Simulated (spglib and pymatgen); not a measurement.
Space group P6₃/mmc (No. 194); a = b = 8.337 Å, c = 8.609 Å, α = β = 90.00°, γ = 120.00°

```csv
atom,site,symmetry,x,y,z
La,2b,-6m2,0.0000,0.0000,0.2500
La,6h,mm2,0.5013,0.0026,0.2500
Si,12k,.m.,0.3318,0.1659,0.0013
Rh,4f,3m.,0.3333,0.6667,0.0051
```

Question: List the spots of the zero-order Laue zone for the beam along [110].

Answer: one of each Friedel pair, out to 0.62 1/Å (kinematic intensities, thin crystal, no double diffraction; above 0.5 % of the strongest):

```csv
hkl,g (1/Å),d (Å),I (%)
002,0.232,4.305,0.9
2 -2 0,0.277,3.610,20
2 -2 2,0.362,2.766,93
2 -2 -2,0.362,2.766,93
3 -3 0,0.416,2.407,1.3
004,0.465,2.152,100
3 -3 2,0.476,2.101,1.2
3 -3 -2,0.476,2.101,1.2
2 -2 4,0.541,1.849,6.1
2 -2 -4,0.541,1.849,6.1
4 -4 0,0.554,1.805,5.8
4 -4 2,0.601,1.665,34
4 -4 -2,0.601,1.665,34
3 -3 4,0.623,1.604,0.9
3 -3 -4,0.623,1.604,0.9
```

Structure: Materials Project mp-1191810, relaxed with DFT. (spglib and pymatgen; tolerance 0.01 Å.)
